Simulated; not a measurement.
**WSi2N4/WSi2N4 (MoSi2N4 type bilayer): converging the G0W0 gap**

Aim: see how the G0W0 gap of WSi2N4/WSi2N4 (MoSi2N4 type bilayer) on PBEsol moves with empty bands and screening cutoff, and what each rung costs.

Program: an electronic-structure code. Level of theory: G0W0 on PBEsol, plane waves, PAW; PAW set soft_1. Results are calculated unless marked as measured.

## 1. The starting structure

The cell holds 14 atoms: 2 W, 8 N and 4 Si. Cell: a = 2.883 Å, b = 2.883 Å, c = 56.600 Å, α = 90.0°, β = 90.0°, γ = 120.0°. It derives from N4Si2W1. Regions: layer 1 (WSi2N4), 7 atoms (1 W, 4 N and 2 Si); layer 2 (WSi2N4), 7 atoms (1 W, 4 N and 2 Si). Vacuum lies along c.

Structure file:

```xyz
14
Lattice="2.8834 0.0000 0.0000 -1.4417 2.4971 0.0000 0.0000 0.0000 56.6000" Properties=species:S:1:pos:R:3
W     0.0000    0.0000   23.4350
N     0.0000    1.6647   24.6763
N     0.0000    1.6647   22.1925
Si    0.0000    1.6647   26.4097
Si    0.0000    1.6647   20.4574
N     1.4417    0.8324   26.9090
N     1.4417    0.8324   19.9498
W     1.4417    0.8324   33.1650
N     0.0000    0.0000   34.4075
N     0.0000    0.0000   31.9238
Si    0.0000    0.0000   36.1426
Si    0.0000    0.0000   30.1906
N     0.0000    1.6647   36.6502
N     0.0000    1.6647   29.6892
```

The structure was relaxed with PBEsol-D3(BJ). The runs that relaxed it are not among those shown. Spin-orbit coupling is left out unless a step names it. The Coulomb interaction is cut off across the vacuum.

## 2. 242 empty bands, screening to 41 eV

G0W0 replaces the xc potential by the self-energy, built once from these orbitals. Only a window of levels is corrected, while the sums run over the empty bands that the input names. This step takes PAW set soft_1 files.

input.yaml

```yaml
crystal:
  lattice:
    - [2.8834230409, 0.0, 0.0]
    - [-1.4417115205, 2.4971176033, 0.0]
    - [0.0, 0.0, 56.6]
  atoms:
    - { symbol: W, position: [0.0, 0.0, 0.4140451112] }
    - { symbol: "N", position: [0.3333333333, 0.6666666667, 0.435976302] }
    - { symbol: "N", position: [0.3333333333, 0.6666666667, 0.3920936218] }
    - { symbol: Si, position: [0.3333333333, 0.6666666667, 0.4666023862] }
    - { symbol: Si, position: [0.3333333333, 0.6666666667, 0.3614386527] }
    - { symbol: "N", position: [0.6666666667, 0.3333333333, 0.4754239278] }
    - { symbol: "N", position: [0.6666666667, 0.3333333333, 0.3524704008] }
    - { symbol: W, position: [0.6666666667, 0.3333333333, 0.5859537125] }
    - { symbol: "N", position: [0.0, 0.0, 0.6079062639] }
    - { symbol: "N", position: [0.0, 0.0, 0.5640249847] }
    - { symbol: Si, position: [0.0, 0.0, 0.6385613066] }
    - { symbol: Si, position: [0.0, 0.0, 0.5334027474] }
    - { symbol: "N", position: [0.3333333333, 0.6666666667, 0.6475295992] }
    - { symbol: "N", position: [0.3333333333, 0.6666666667, 0.5245443974] }
  periodic: [true, true, false]
kpoints:
  mp_grid: { grid: [9, 9, 1] }
hamiltonian:
  xc: pbesol
  pseudopotentials: { kind: paw, paw: { folder: soft_1 }, xc_functional: pbe }
scf:
  occupations: { method: fixed }
gw:
  n_empty_bands: 242
  ecut_chi: 41
  qp_bands: [v4, c4]
  qp_kpoints: band_edges
  screening: { model: contour_deformation }
```

Launch:

```sh
> dft run input.yaml --threads 3 --pin off --max-ram 92160MiB --backend cuda --events-out ev --progress --plain --runs-dir out --devices 1 --max-vram 13GiB
```

Numbers of over 12 decimals in the logs are rounded to 6 here.

The program printed:

```text
GPUs: using 1 of 1 available (devices: 1).
Engine: dft, x86_64-unknown-linux-gnu
Pseudopotentials: kind: paw
Pseudopotential: W, paw, valence charge 14, recommended cutoff 420 eV (normal), soft_1/W.paw
Pseudopotential: N, paw, valence charge 5, recommended cutoff 420 eV (normal), soft_1/N.paw
Pseudopotential: Si, paw, valence charge 4, recommended cutoff 420 eV (normal), soft_1/Si.paw
Functional definition: PBEsol
  exchange = pbesol_x
  correlation = pbesol_c
device memory: the entry about to start is reckoned to put 4.6 GiB on a device that reports 17.5 GiB free (of which the cap on the GPU budget leaves the run 13.0 GiB)
GPU FFT provider: cuFFT
GPU libraries: cuBLAS 13.8.2, cuFFT 12.4.0, cuSOLVER 12.3.4
Crystal: 14 atoms, lattice volume = 407.534 Å³
Basis set: ecut = 420 eV, 7965 PW (Γ)
Bands: 56, of which v1, the nominal top of the filled ones, is band 42 counted from 1 (41 counted from 0)
Symmetry: 6 space group operations
Space group: P3m1 (ITA 156), of the structure as read, at distance tolerance 7.4e-5 Å
k-points: 12 of 81 (time reversal used)
Non-local potential: W, projectors of the file, l = 0: 3, l = 1: 2, l = 2: 2, l = 3: 1
Non-local potential: N, projectors of the file, l = 0: 2, l = 1: 2, l = 2: 1
Non-local potential: Si, projectors of the file, l = 0: 2, l = 1: 2, l = 2: 1
PAW form: soft (Blöchl's): semilocal exchange-correlation on the pseudo side does not see the compensation charge
PAW frozen core: W, regenerated for the run's functional, and the local potential with it (the file was generated under x = pbe(κ = 0.804, μ = 0.219515), c = pbe(β = 0.066725))
PAW frozen core: N, regenerated for the run's functional, and the local potential with it (the file was generated under x = pbe(κ = 0.804, μ = 0.219515), c = pbe(β = 0.066725))
PAW frozen core: Si, regenerated for the run's functional, and the local potential with it (the file was generated under x = pbe(κ = 0.804, μ = 0.219515), c = pbe(β = 0.066725))
PAW one-centre angular grid: W, 590 points (default); XC on 64 Gauss nodes
PAW one-centre angular grid: N, 110 points (default); XC on 64 Gauss nodes
PAW one-centre angular grid: Si, 110 points (default); XC on 64 Gauss nodes
Initial density: superposition of atomic densities (neutral atoms: chi_scale 0, normalization atom)
Initial wavefunctions: pseudopotential atomic-orbital guess
GPU buffer pool allocated for 153600 grid points (all kernels)
GPU transforms: local potential and band sums: pruned to the plane-wave sphere, on 20×20×384
Functional: x = pbesol(κ = 0.804, μ = 0.123457), c = pbesol(β = 0.046)
SCF iter   1: F=—  HF=-26058.041360 eV  |F-HF|=—  |Δ(HF+E_count)|=         —  Δρ=1.03e-1  dr2=4.72e1  ethr=3.10e-3  ⟨swp⟩=7.9  Hψ=4147  notcnv=0  defer=134
preconditioner: auto → Resta (q_TF=auto, 2.097 Å⁻¹)  ε∞=2.2  [insulator: Δε(μ)=2.371 eV  Ē_g=13.866 eV  n_scr=36 (ndim 8)  ℏωp=15.2 eV  f_vac=0.642  ε∞_Penn≈2.2  vacuum switching on, ρ_ref=1.4e-2 e/Å³]
SCF iter   2: F=—  HF=-26045.638165 eV  |F-HF|=—  |Δ(HF+E_count)|=    1.24e1  Δρ=4.28e-2  dr2=7.88e0  ethr=3.10e-3  ⟨swp⟩=5.9  Hψ=2688  notcnv=0  defer=128
SCF iter   3: F=—  HF=-26044.312213 eV  |F-HF|=—  |Δ(HF+E_count)|=    1.33e0  Δρ=1.82e-2  dr2=9.87e-1  ethr=3.10e-3  ⟨swp⟩=4.7  Hψ=1648  notcnv=0  defer=136
SCF iter   4: F=—  HF=-26044.129859 eV  |F-HF|=—  |Δ(HF+E_count)|=   1.82e-1  Δρ=7.87e-3  dr2=1.51e-1  ethr=1.18e-3  ⟨swp⟩=3.0  Hψ=1006  notcnv=0  defer=139
SCF iter   5: F=—  HF=-26044.123300 eV  |F-HF|=—  |Δ(HF+E_count)|=   6.56e-3  Δρ=1.29e-3  dr2=1.62e-2  ethr=1.80e-4  ⟨swp⟩=2.7  Hψ=1098  notcnv=0  defer=144
SCF iter   6: F=—  HF=-26044.121556 eV  |F-HF|=—  |Δ(HF+E_count)|=   1.74e-3  Δρ=6.56e-4  dr2=4.35e-3  ethr=1.93e-5  ⟨swp⟩=5.2  Hψ=1439  notcnv=0  defer=144
SCF iter   7: F=—  HF=-26044.121419 eV  |F-HF|=—  |Δ(HF+E_count)|=   1.37e-4  Δρ=3.13e-4  dr2=1.37e-3  ethr=5.17e-6  ⟨swp⟩=4.2  Hψ=1234  notcnv=0  defer=144
SCF iter   8: F=—  HF=-26044.121411 eV  |F-HF|=—  |Δ(HF+E_count)|=   8.46e-6  Δρ=1.70e-4  dr2=2.44e-4  ethr=1.63e-6  ⟨swp⟩=3.0  Hψ=1141  notcnv=0  defer=144
SCF iter   9: F=—  HF=-26044.121381 eV  |F-HF|=—  |Δ(HF+E_count)|=   3.03e-5  Δρ=5.02e-5  dr2=1.23e-5  ethr=2.91e-7  ⟨swp⟩=3.9  Hψ=1478  notcnv=0  defer=144
SCF iter  10: F=—  HF=-26044.121386 eV  |F-HF|=—  |Δ(HF+E_count)|=   4.98e-6  Δρ=1.24e-5  dr2=1.19e-6  ethr=1.47e-8  ⟨swp⟩=3.7  Hψ=1549  notcnv=0  defer=143
SCF iter  11: F=—  HF=-26044.121386 eV  |F-HF|=—  |Δ(HF+E_count)|=   1.12e-7  Δρ=7.11e-6  dr2=4.68e-7  ethr=1.41e-9  ⟨swp⟩=3.5  Hψ=1353  notcnv=0  defer=143
SCF iter  12: F=-26044.121386 eV  HF=-26044.121386 eV  |F-HF|=5.59e-9  |Δ(HF+E_count)|=   1.29e-8  Δρ=3.36e-6  dr2=4.98e-8  ethr=1.19e-10  ⟨swp⟩=25.6  Hψ=5923  notcnv=0
SCF 1 converged in 12 iterations: F = -26044.121386 eV  dr2 = 4.98e-8
  greatest PAW one-centre occupation: 0.999 electrons in one spin orbital (limit 2), on the W atom at site 7 (counted from 0), in its partial waves of l = 0
device memory: the entry about to start is reckoned to put 5.6 GiB (of the 5.7 GiB reckoned in all, the device holds 0.1 GiB already) on a device that reports 24.8 GiB free (of which the cap on the GPU budget leaves the run 12.9 GiB)
NSCF: frozen V_eff on 12 k-points
the band table was solved once the SCF had ended and its energy, with any forces and stress, was formed, with the checks that follow a solve (4520 applications of the Hamiltonian). They found nothing against the state; the energy, forces and stress were not computed again (output.eigenvalues in the input reference)
device memory: the entry about to start is reckoned to put 6.1 GiB on a device that reports 24.9 GiB free (of which the cap on the GPU budget leaves the run 13.0 GiB)
NSCF: frozen V_eff on 12 k-points
G₀W₀ screening: q 1/12
[... further progress lines ...]
device memory: the entry about to start is reckoned to put 1.4 GiB on a device that reports 19.1 GiB free (of which the cap on the GPU budget leaves the run 13.0 GiB)
NSCF: frozen V_eff on 1 k-points
SCF converged after 12 iterations
Free energy (F): -26044.121386 eV
Harris-Foulkes:  -26044.121386 eV  (|F-HF|=5.59e-9)
Internal energy: -26044.121386 eV  (E = F + TS)
E sigma→0 (E₀):  -26044.121386 eV
Fermi energy:    -5.037349 eV
--- Per-component energies (eV) ---
  E_band       = -1731.348389
  E_kinetic    = 2077.026444
  E_local      = -710714.430188  (includes V_loc(G=0)·N_el)
  E_nonlocal   = 320.519161
  E_hartree    = 354176.982833
  E_xc         = -1237.889235
  E_vxc        = -1268.074746  (∫ρ·V_xc dr)
  E_paw        = -19881.972101  (= ΣΔE_a)
  E_vpaw       = -500.270487  (= ΣTr[D̂ρ^β])
  E_aug_tail   = 0.007221  (compensation charges beyond the density's cutoff)
  E_ewald      = 349214.839730
  E_core_change = 0.794749  (= ΣΔE_core)
  E_smearing   = -0.000000  (= −TS)
  E_closure    = -0.000000  (closes the sum)
  Σ components = -26044.121386   (vs F -26044.121386, Δ=0.00e0)
--- Band table (eV; the first three rows and the last of 12) ---
  k-point 0: bands = [... 38 lower, -7.9467, -7.4668, -5.2787, -5.0373, -2.3278, -2.3278, -2.1099, -2.1099, ... 10 higher]
  k-point 1: bands = [... 38 lower, -7.8080, -7.4176, -5.5772, -5.3558, -2.5214, -2.3247, -2.2898, -2.1067, ... 10 higher]
  k-point 2: bands = [... 38 lower, -7.9444, -7.5077, -6.4004, -6.1823, -2.3536, -2.2263, -2.1229, -2.0078, ... 10 higher]
  k-point 11: bands = [... 38 lower, -7.8898, -7.6748, -5.6416, -5.4223, -3.2033, -2.9844, -0.5422, -0.3111, ... 10 higher]
  ° read free of the cell's end (the report's vacuum.weakly_bound_levels)
--- G₀W₀: contour deformation, 6 samples at zero and on the imaginary axis and 2 off it, 81 q-points, 242 empty bands' worth ---
  eigenvalues of the whole cell's RPA ε∞ on this k-mesh (on a slab, of 1 + 4πα/V) = 1.2692, 3.5577, 3.5577; static W/v taken at q = 0 is 0.413292
  bands read: the sum over 284 bands ends inside a degenerate multiplet in 1 slot, whose members it reads at an even weight; the widest, k=0: bands 284 to 285 (counted from 1) at 1/2 each
  gw.qp_kpoints: band_edges: 8 of 12 stored k-points solved, in 1 pass; an edge of the gap read off the rows below is read off those points alone
    valence top: of the k-points left out ik 8 came nearest to being solved in a further pass, in band 42 (counted from 1, as in the quasiparticle table): it holds the edge there only if its correction is more favourable than any solved in that band by at least 1.053 eV; those differ by 0.257 eV
    conduction bottom: of the k-points left out ik 8 came nearest to being solved in a further pass, in band 43 (counted from 1, as in the quasiparticle table): it holds the edge there only if its correction is more favourable than any solved in that band by at least 0.620 eV; those differ by 0.236 eV
    ik  band        ε_KS         Σx   Σc(E_QP)       V_xc       Z   E_QP_lin       E_QP  E_QP is
     0    39     -7.9467   -22.2754     3.3937   -19.1060  0.7705    -7.7232    -7.7224  root
     0    40     -7.4668   -21.6433     3.7630   -17.7550  0.7800    -7.5922    -7.5919  root
     0    41     -5.2787   -20.6843     1.4008   -19.6504  0.7889    -4.9130    -4.9118  root
     0    42     -5.0373   -20.7527     1.4327   -19.6966  0.7891    -4.6620    -4.6608  root
     0    43     -2.3278   -15.1937    -3.4414   -19.9899  0.7829    -0.9395    -0.9729  root
     0    44     -2.3278   -15.1937    -3.4414   -19.9899  0.7829    -0.9395    -0.9729  root
     0    45     -2.1099   -15.1912    -3.4391   -19.9876  0.7829    -0.7190    -0.7526  root
     0    46     -2.1099   -15.1912    -3.4391   -19.9876  0.7829    -0.7190    -0.7526  root
     1    39     -7.8080   -21.9100     3.7444   -18.1561  0.7770    -7.8175    -7.8175  root
     1    40     -7.4176   -21.8553     3.7894   -17.9853  0.7800    -7.4983    -7.4982  root
     1    41     -5.5772   -20.7849     1.6358   -19.4911  0.7864    -5.2364    -5.2353  root
     1    42     -5.3558   -20.7889     1.6414   -19.4933  0.7865    -5.0112    -5.0100  root
     1    43     -2.5214   -14.2316    -3.5058   -19.0089  0.7911    -1.2233    -1.2498  root
     1    44     -2.3247   -15.3134    -3.4825   -20.1461  0.7832    -0.9415    -0.9746  root
     1    45     -2.2898   -14.2950    -3.4968   -19.0748  0.7905    -0.9793    -1.0068  root
     1    46     -2.1067   -15.3117    -3.4802   -20.1446  0.7832    -0.7207    -0.7539  root
     2    39     -7.9444   -21.5502     3.8083   -17.6060  0.7748    -8.0806    -8.0803  root
     2    40     -7.5077   -21.7507     3.7859   -17.8424  0.7784    -7.6304    -7.6301  root
     2    41     -6.4004   -20.3856     1.8886   -18.7563  0.7807    -6.1421    -6.1413  root
     2    42     -6.1823   -20.3851     1.8905   -18.7570  0.7807    -5.9208    -5.9199  root
     2    43     -2.3536   -14.2726    -3.5867   -19.1278  0.7902    -1.0574    -1.0852  root
     2    44     -2.2263   -15.6417    -3.6646   -20.6499  0.7833    -0.8490    -0.8826  root
     2    45     -2.1229   -14.3052    -3.5800   -19.1638  0.7898    -0.8156    -0.8443  root
     2    46     -2.0078   -15.6408    -3.6622   -20.6493  0.7834    -0.6277    -0.6615  root
[...]
11    39     -7.8898   -21.1765     3.6744   -17.1797  0.7753    -8.2138    -8.2122  root
    11    40     -7.6748   -21.1807     3.6798   -17.1758  0.7753    -8.0016    -7.9999  root
    11    41     -5.6416   -20.7257     1.4721   -19.6742  0.7895    -5.2225    -5.2210  root
    11    42     -5.4223   -20.7273     1.4748   -19.6753  0.7895    -5.0010    -4.9995  root
    11    43     -3.2033   -16.7197    -2.9517   -20.9064  0.7906    -1.9466    -1.9682  root
    11    44     -2.9844   -16.7128    -2.9468   -20.8991  0.7907    -1.7230    -1.7448  root
    11    45     -0.5422   -13.9859    -4.6134   -19.8738  0.7730     0.7777     0.7322  root
    11    46     -0.3111    -8.2723    -4.5194   -14.1387  0.7908     1.0757     1.0359  root
```

The job ended after 99 s (1 × NVIDIA H100 80GB HBM3 (shared by 6 runs) with 3 threads of AMD EPYC 7R13 (Zen 3), shared host; peak memory 1.8 GiB).

Numbers from this step:

```yaml
bands_summed: 284
plane_waves_in_the_screening_matrix: 281
q_points_in_the_mesh: 81
g0w0_gap_on_the_mesh: 2.693 eV
k_of_the_valence_top: 0, 0, 0
k_of_the_conduction_bottom: 0.3333, 0.3333, 0
starting_gap_on_the_mesh: 1.834 eV
z_at_the_valence_top: 0.7891
z_at_the_conduction_bottom: 0.7906
least_direct_g0w0_gap_on_the_computed_points: 3.031 eV
```

The gap on the mesh goes from 1.83 eV to 2.69 eV, a correction of +0.86 eV. Between the two edge states, bare exchange in place of the xc potential would open the gap by 5.24 eV, and correlation takes back 4.38 eV.

## 3. 601 empty bands, screening to 75 eV

Another rung: the empty bands reach about as high as the screening cutoff, so the two stay in balance.

input.yaml, as its differences from that of step 2:

```diff
@@ -28,5 +28,6 @@
   occupations: { method: fixed }
+  convergence: { dr2_threshold: 1.0e-10 }
 gw:
-  n_empty_bands: 242
-  ecut_chi: 41
+  n_empty_bands: 601
+  ecut_chi: 75.0
   qp_bands: [v4, c4]
```

The program printed:

```text
GPUs: using 1 of 1 available (devices: 1).
[...]
GPU FFT provider: cuFFT
GPU libraries: cuBLAS 13.8.2, cuFFT 12.4.0, cuSOLVER 12.3.4
Crystal: 14 atoms, lattice volume = 407.534 Å³
Basis set: ecut = 420 eV, 7965 PW (Γ)
Bands: 56, of which v1, the nominal top of the filled ones, is band 42 counted from 1 (41 counted from 0)
Symmetry: 6 space group operations
[...]
k-points: 12 of 81 (time reversal used)
[...]
GPU buffer pool allocated for 153600 grid points (all kernels)
[...]
SCF iter   1: F=—  HF=-26058.041360 eV  |F-HF|=—  |Δ(HF+E_count)|=         —  Δρ=1.03e-1  dr2=4.72e1  ethr=3.10e-3  ⟨swp⟩=7.9  Hψ=4147  notcnv=0  defer=134
[...]
SCF iter  16: F=-26044.121386 eV  HF=-26044.121386 eV  |F-HF|=1.71e-10  |Δ(HF+E_count)|=  1.20e-10  Δρ=9.36e-8  dr2=3.67e-11  ethr=1.00e-12  ⟨swp⟩=25.8  Hψ=5920  notcnv=0
SCF 1 converged in 16 iterations: F = -26044.121386 eV  dr2 = 3.67e-11
[...]
NSCF: frozen V_eff on 12 k-points
[...]
G₀W₀ screening: q 1/12
[... further progress lines ...]
[...]
SCF converged after 16 iterations
Free energy (F): -26044.121386 eV
[...]
Internal energy: -26044.121386 eV  (E = F + TS)
E sigma→0 (E₀):  -26044.121386 eV
Fermi energy:    -5.036912 eV
[...]
--- Band table (eV; the first three rows and the last of 12) ---
  k-point 0: bands = [... 38 lower, -7.9463, -7.4663, -5.2781, -5.0369, -2.3272, -2.3272, -2.1095 (-2.1095°), -2.1095 (-2.1095°), ... 10 higher]
  k-point 1: bands = [... 38 lower, -7.8075, -7.4171, -5.5767, -5.3554, -2.5209, -2.3242, -2.2894, -2.1062, ... 10 higher]
  k-point 2: bands = [... 38 lower, -7.9440, -7.5073, -6.3999, -6.1819, -2.3531, -2.2257, -2.1225, -2.0074, ... 10 higher]
  k-point 11: bands = [... 38 lower, -7.8892, -7.6744, -5.6410, -5.4219, -3.2027, -2.9840, -0.5417, -0.3105, ... 10 higher]
  ° read free of the cell's end (the report's vacuum.weakly_bound_levels)
[...]
0    39     -7.9463   -22.2753     3.0836   -19.1060  0.7633    -8.0321    -8.0320  root
     0    40     -7.4663   -21.6433     3.5025   -17.7551  0.7720    -7.8542    -7.8520  root
     0    41     -5.2781   -20.6842     1.0727   -19.6504  0.7814    -5.2393    -5.2393  root
     0    42     -5.0369   -20.7527     1.0999   -19.6966  0.7816    -4.9932    -4.9931  root
     0    43     -2.3272   -15.1937    -3.7998   -19.9899  0.7750    -1.3151    -1.3309  root
     0    44     -2.3272   -15.1937    -3.7998   -19.9899  0.7750    -1.3151    -1.3309  root
     0    45     -2.1095   -15.1911    -3.7985   -19.9876  0.7750    -1.0959    -1.1117  root
     0    46     -2.1095   -15.1911    -3.7985   -19.9876  0.7750    -1.0959    -1.1117  root
[...]
11    43     -3.2027   -16.7197    -3.3244   -20.9064  0.7833    -2.3314    -2.3404  root
    11    44     -2.9840   -16.7128    -3.3228   -20.8991  0.7834    -2.1114    -2.1205  root
    11    45     -0.5417   -13.9858    -4.9318   -19.8736  0.7666     0.4365     0.4144  root
    11    46     -0.3105    -8.2723    -4.8237   -14.1387  0.7847     0.7522     0.7321  root
```

It took 3.8 min on 1 × NVIDIA H100 80GB HBM3 (shared by 6 runs) with 3 threads; peak memory 3.2 GiB.

This step gave:

* bands summed: 643
* plane waves in the screening matrix: 559
* q-points in the mesh: 81
* G0W0 gap on the mesh: 2.653 eV
* k of the valence top: 0, 0, 0
* k of the conduction bottom: 0.3333, 0.3333, 0
* starting gap on the mesh: 1.834 eV
* Z at the valence top: 0.7816
* Z at the conduction bottom: 0.7833
* least direct G0W0 gap on the computed points: 3.017 eV

Against the run with 9×9×1 mesh, 242 empty bands, screening to 41 eV, PAW set soft_1 files, the gap moves by −0.04 eV.

## 4. Side by side

Times are wall times on 1 × NVIDIA H100 80GB HBM3 (shared by 6 runs) with 3 threads of AMD EPYC 7R13 (Zen 3), shared host, good to a factor of about two.

```tsv
mesh	files	frequency	bands summed	cutoff (eV)	start (eV)	G0W0 (eV)	time	host memory (GiB)
9×9×1	PAW set soft_1	contour deformation	284	41	1.834	2.693	99 s	1.8
9×9×1	PAW set soft_1	contour deformation	643	75	1.834	2.653	3.8 min	3.2
```

The parts of the quasiparticle energy at the two band edges (eV; QP = start + Σx + Σc − Vxc):

```tsv
run	edge	start	Σx	Σc	Vxc	Z	QP
284 bands	valence top	-5.04	-20.75	1.43	-19.70	0.79	-4.66
284 bands	conduction bottom	-3.20	-16.72	-2.95	-20.91	0.79	-1.97
643 bands	valence top	-5.04	-20.75	1.10	-19.70	0.78	-4.99
643 bands	conduction bottom	-3.20	-16.72	-3.32	-20.91	0.78	-2.34
```

## 5. Outcome

| Item | Value |
| --- | --- |
| 284 bands, 41 eV | 2.693 eV |
| 643 bands, 75 eV | 2.653 eV |
| estimated limit in bands and cutoff | 2.62 eV |
| mesh and start | 9×9×1, PBEsol |

**Reading.** A line in one over the bands through the two rungs gives 2.62 eV, −0.03 eV from the top rung; with two points alone it is an unchecked estimate. The rungs stand 0.07 eV (284 bands) and 0.03 eV (643 bands) from it. From 284 to 643 bands the gap moves by −0.04 eV while the time grows 2.3-fold. Σc changes by −0.33 eV at the valence top and −0.37 eV at the conduction bottom, so the levels themselves move more than the gap between them. The mesh in the plane is coarse for a sheet; gap and any exciton binding can still move on denser ones. The many-body steps are scalar-relativistic: spin-orbit coupling is not in them.

[Paths, hosts, dates, memory and timing lines, banners, echoed tables and standing remarks are left out of the program output.]

[Logs are printed without paths, hosts, clocks, repeated set-up lines and the standing remarks that a program may print on its own settings, such as how far it seeks lower states.]

[Runs of the session that timed out or met a known fault of the program may be left out.]

[Cells called generated may have been cut or substituted from an entry of the Crystallography Open Database or the Materials Project.]

[Hosts, paths, dates, database ids (printed as entryN), source tags and the programs' standing remarks are cut or masked in the printed files.]
